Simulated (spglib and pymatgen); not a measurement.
Total pair distribution g(r) of the ideal crystal, all pairs weighted alike, broadened by a Gaussian of σ = 0.08 Å:

```json
[
 {"r (Å)": "1.7", "g(r)": "0.00"},
 {"r (Å)": "1.8", "g(r)": "0.03"},
 {"r (Å)": "1.9", "g(r)": "0.56"},
 {"r (Å)": "2.0", "g(r)": "2.46"},
 {"r (Å)": "2.1", "g(r)": "2.29"},
 {"r (Å)": "2.2", "g(r)": "0.46"},
 {"r (Å)": "2.3", "g(r)": "0.22"},
 {"r (Å)": "2.4", "g(r)": "0.90"},
 {"r (Å)": "2.5", "g(r)": "1.09"},
 {"r (Å)": "2.6", "g(r)": "0.90"},
 {"r (Å)": "2.7", "g(r)": "0.91"},
 {"r (Å)": "2.8", "g(r)": "2.03"},
 {"r (Å)": "2.9", "g(r)": "3.11"},
 {"r (Å)": "3.0", "g(r)": "1.33"},
 {"r (Å)": "3.1", "g(r)": "0.32"},
 {"r (Å)": "3.2", "g(r)": "0.78"},
 {"r (Å)": "3.3", "g(r)": "1.10"},
 {"r (Å)": "3.4", "g(r)": "1.29"},
 {"r (Å)": "3.5", "g(r)": "1.05"},
 {"r (Å)": "3.6", "g(r)": "0.49"},
 {"r (Å)": "3.7", "g(r)": "0.29"},
 {"r (Å)": "3.8", "g(r)": "0.14"},
 {"r (Å)": "3.9", "g(r)": "0.46"},
 {"r (Å)": "4.0", "g(r)": "1.17"},
 {"r (Å)": "4.1", "g(r)": "1.73"},
 {"r (Å)": "4.2", "g(r)": "1.46"},
 {"r (Å)": "4.3", "g(r)": "0.76"},
 {"r (Å)": "4.4", "g(r)": "0.29"},
 {"r (Å)": "4.5", "g(r)": "0.41"},
 {"r (Å)": "4.6", "g(r)": "1.18"},
 {"r (Å)": "4.7", "g(r)": "1.82"},
 {"r (Å)": "4.8", "g(r)": "2.02"},
 {"r (Å)": "4.9", "g(r)": "1.36"},
 {"r (Å)": "5.0", "g(r)": "0.87"},
 {"r (Å)": "5.1", "g(r)": "0.67"},
 {"r (Å)": "5.2", "g(r)": "0.66"},
 {"r (Å)": "5.3", "g(r)": "0.51"},
 {"r (Å)": "5.4", "g(r)": "0.53"},
 {"r (Å)": "5.5", "g(r)": "0.93"},
 {"r (Å)": "5.6", "g(r)": "1.51"},
 {"r (Å)": "5.7", "g(r)": "1.46"},
 {"r (Å)": "5.8", "g(r)": "1.00"},
 {"r (Å)": "5.9", "g(r)": "1.32"},
 {"r (Å)": "6.0", "g(r)": "1.59"}
]
```

Task: Pick the candidate that matches the pair distribution.
(A) Sr(AsO3)2, P6₃/mcm (No. 193), a = b = 4.8743 Å, c = 10.9027 Å, α = β = 90.00°, γ = 120.00°
(B) Ir2Pb2O7, Fd-3m, origin choice 1 (No. 227), a = b = c = 10.2971 Å, α = β = γ = 90.00°
(C) Sr4Ti3O10, I4/mmm (No. 139), a = b = 3.9107 Å, c = 28.1832 Å, α = β = γ = 90.00°
(D) SrIrO3, Pnma (No. 62), a = 5.6889 Å, b = 7.9436 Å, c = 5.6417 Å, α = β = γ = 90.00°

Result: D, SrIrO3, Pnma (No. 62), a = 5.6889 Å, b = 7.9436 Å, c = 5.6417 Å, α = β = γ = 90.00°

Other candidates: Sr(AsO3)2, DFT-relaxed, Materials Project mp-983061; Sr4Ti3O10, DFT-relaxed, Materials Project mp-31213; Ir2Pb2O7, DFT-relaxed, Materials Project mp-1190246.

Structure: Materials Project mp-1105160, relaxed with DFT. Worked out with spglib and pymatgen to 0.01 Å.
